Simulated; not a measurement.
A self-consistent single point of LaB₆ (P1, 7 atoms in the cell) with the unnamed code.

Computed with LDA (PW92), default PAW files made with PBE (plane waves; the unnamed code).

```xyz
7
Lattice="4.1526 0.0000 0.0000 0.0000 4.1526 0.0000 0.0000 0.0000 4.1526" Properties=species:S:1:pos:R:3 pbc="T T T"
La    -0.0080    -0.0087     0.0156
B      3.3219     2.0832     2.0780
B      0.8282     2.0771     2.0556
B      2.0756     3.3046     2.0789
B      2.0973     0.8246     2.0763
B      2.0569     2.0885     3.3298
B      2.0860     2.0885     0.8235
```

Reference input (self-consistent single point, DFT, PBE, plane waves, default PAW files): kpoints.mp_grid.grid = 6 6 6; hamiltonian.xc = pbe; hamiltonian.pseudopotentials = {kind: paw} (the program's default PAW files); scf.occupations.method = fermi_dirac; scf.occupations.width = 0.0037 Ry. This run's input differs from it in these lines:

Input for the unnamed code:
```diff
@@ -16,3 +16,3 @@
 hamiltonian:
-  xc: pbe
+  xc: lda
   pseudopotentials: { kind: paw }
```

Output (repeated stretches shortened):

```
SCF iter   1: F=—  HF=-6978.700044 eV  |F-HF|=—  |Δ(HF+E_count)|=         —  Δρ=4.18e-3  dr2=9.27e-3  ethr=1.77e-3  ⟨swp⟩=5.0  Hψ=11460  notcnv=0
all-band conjugate gradients solve this SCF's bands
preconditioner: auto → Kerker (q_TF=auto, 2.347 Å⁻¹)
SCF iter   2: F=—  HF=-6978.698031 eV  |F-HF|=—  |Δ(HF+E_count)|=   2.01e-3  Δρ=2.49e-3  dr2=3.73e-3  ethr=3.20e-5  ⟨swp⟩=2.0  Hψ=4632  notcnv=0  defer=3
SCF iter   3: F=—  HF=-6978.697022 eV  |F-HF|=—  |Δ(HF+E_count)|=   1.01e-3  Δρ=2.71e-4  dr2=5.96e-5  ethr=1.29e-5  ⟨swp⟩=2.3  Hψ=3073  notcnv=0  defer=8
SCF iter   4: F=—  HF=-6978.697011 eV  |F-HF|=—  |Δ(HF+E_count)|=   1.10e-5  Δρ=7.00e-5  dr2=2.64e-6  ethr=2.05e-7  ⟨swp⟩=2.4  Hψ=3835  notcnv=0  defer=8
SCF iter   5: F=—  HF=-6978.697012 eV  |F-HF|=—  |Δ(HF+E_count)|=   2.17e-7  Δρ=2.04e-5  dr2=2.09e-7  ethr=9.10e-9  ⟨swp⟩=2.2  Hψ=3987  notcnv=0  defer=8
SCF iter   6: F=-6978.697012 eV  HF=-6978.697012 eV  |F-HF|=1.49e-9  |Δ(HF+E_count)|=   2.85e-8  Δρ=5.84e-6  dr2=1.66e-8  ethr=3.45e-10  ⟨swp⟩=8.3  Hψ=11887  notcnv=0
SCF 1 converged in 6 iterations: F = -6978.697012 eV  dr2 = 1.66e-8
Free energy (F): -6978.697012 eV
Internal energy: -6978.687711 eV  (E = F + TS)
E sigma→0 (E₀):  -6978.692361 eV
Entropy (-TS):   -0.009301 eV (-1.329 meV/atom)
Fermi energy:    11.886637 eV
--- Forces (eV/Å), atoms counted from 1 ---
  atom   1  La     0.05091143     0.07210399    -0.09412961
  atom   2  B     -0.09026765    -0.17811930    -0.02679349
  atom   3  B      0.22928707    -0.12509665     0.25331723
  atom   4  B      0.03717256     0.51080482    -0.01585275
  atom   5  B     -0.28170860     0.19080451     0.02602749
  atom   6  B      0.22283332    -0.23913777    -0.53059418
  atom   7  B     -0.16823224    -0.23136804     0.38803301
--- Stress (GPa, compression-positive) ---
       -7.017869       0.310969       0.130443
        0.310969      -6.854874      -0.066982
        0.130443      -0.066982      -7.093997
  P = ⅓ Tr σ = -6.9889 GPa (-69.889 kbar)
  The stress holds the Pulay correction. Without it, at fixed plane waves, as pw.x and ABINIT print it: P = -7.2490 GPa
```

The run converged in 6 iterations. Against the reference run the pressure goes from 0.37 to -6.99 GPa and the largest force goes from 0.700 to 0.623 eV/Å.

The starting cell comes from a database of computed structures (which also holds hypothetical and non-ambient phases and stackings), without a prior relaxation at this level. Its atoms were displaced at random from the sites of space group no. 221. With a pressure of about -7 GPa the cell is away from its equilibrium volume at this level. The unnamed code's pressure includes its estimate of the finite-basis (Pulay) stress.
